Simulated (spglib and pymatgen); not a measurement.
Simulated powder pattern, Fe Kα, λ = 1.93735 Å (kinematic, ideal powder, no thermal factors, no anomalous dispersion; the 14 strongest lines at most, above 1 %, up to 2θ = 90°):

| 2θ (°) | I/Imax (%) |
|---|---|
| 14.53 | 100 |
| 32.46 | 78 |
| 40.31 | 26 |
| 41.60 | 83 |
| 42.24 | 18 |
| 43.06 | 13 |
| 44.90 | 13 |
| 53.99 | 13 |
| 59.81 | 26 |
| 60.76 | 14 |
| 61.90 | 12 |
| 68.35 | 12 |
| 74.16 | 18 |
| 76.79 | 20 |

**Question.** Pick the candidate that matches the pattern.
A. Li2Ti(IO3)6, P3 (No. 143), a = b = 9.5349 Å, c = 5.1829 Å, α = β = 90.00°, γ = 120.00°
B. LiNd(WO4)2, P-1 (No. 2), a = 7.2221 Å, b = 7.4493 Å, c = 7.5379 Å, α = 113.76°, β = 115.54°, γ = 91.51°
C. LiNdTi2O6, Pmc2₁ (No. 26), a = 7.6614 Å, b = 5.3767 Å, c = 5.6230 Å, α = β = γ = 90.00°
D. Li2TiGeO5, P4/nmm, origin choice 1 (No. 129), a = b = 6.6593 Å, c = 4.5525 Å, α = β = γ = 90.00°

**Answer.** C, LiNdTi2O6, Pmc2₁ (No. 26), a = 7.6614 Å, b = 5.3767 Å, c = 5.6230 Å, α = β = γ = 90.00°

Other candidates: LiNd(WO4)2, DFT-relaxed, Materials Project mp-1211137; Li2Ti(IO3)6, DFT-relaxed, Materials Project mp-1222778; Li2TiGeO5, DFT-relaxed, Materials Project mp-13182.

The structure is the DFT-relaxed one (GGA, GGA+U or r2SCAN) of Materials Project entry mp-1105497. Worked out with spglib and pymatgen to 0.01 Å.
